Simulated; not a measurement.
# Is the response still linear at 0.35 V/Å? 1T-PtSTe under Al2Se2, AA

The dipole of a slab grows in proportion to a weak field along its normal. Does the weak-field slope carry to a strong field?

How it was computed: unnamed code, plane waves with PAW datasets (the program's set soft_2), PBE-D3(BJ); atoms held at their relaxed places, 18 Å of vacuum, dipole correction, cell area 12.15 Å², 12×12 k-points, smearing 0.05 eV. Without field the slab has a gap of 0.43 eV.

| run | field (V/Å) | dipole (e·Å) |
| --- | --- | --- |
| run 1 | −0.10 | −0.16712 |
| run 2 | 0.00 | −0.08419 |
| run 3 | 0.10 | −0.00002 |
| run 4 | 0.35 | ? |

Q: Estimate the withheld value from the rows shown.

A least-squares line through the 3 rows shown has slope 0.835500 and intercept −0.083777; no row lies more than 0.00041 e·Å off it. A perfect conductor with that slope would be 180.95 × 0.83550 / 12.15 = 12.44 Å thick. At 0.35 it gives 0.835500 × 0.35 + (−0.083777) = 0.20865 e·Å, beyond the rows fitted. Rounding and scatter of the rows alone allow about ±0.00145 e·Å there.

The run itself gives 0.21684 e·Å: a miss of +0.00819 e·Å. That is 2.8 % of the induced dipole, a small departure from the straight line; meanwhile the gap has gone from 0.43 eV to 0.22 eV.

**Limits.** Ions are held, so this is the electronic response. Of the series that stay linear within 1 %, this collection keeps about one in seven, and it keeps all that bend. With a small gap or none the response hangs on mesh and smearing, which were not varied here. Spin-orbit coupling is left out, which changes the bands of elements this heavy.

Wall times in the study that this comes from, which may hold more runs than are used here (Al2TePtSe2S, 7 atoms, k-mesh 12×12×1, cutoff 420 eV), all on 4 threads of Arm Neoverse V2, shared host:

| run | level | runs | wall time |
| --- | --- | --- | --- |
| cell relaxation | PBE-D3(BJ) | 1 | 2.2 min |
| SCF, bands and DOS | PBE-D3(BJ) | 2 | 33 to 36 s each |
| SCF and bands | PBE-D3(BJ) | 4 | 18 to 19 s each |
| SCF and bands | PBE, spin-orbit | 2 | 1.9 to 2.5 min each |
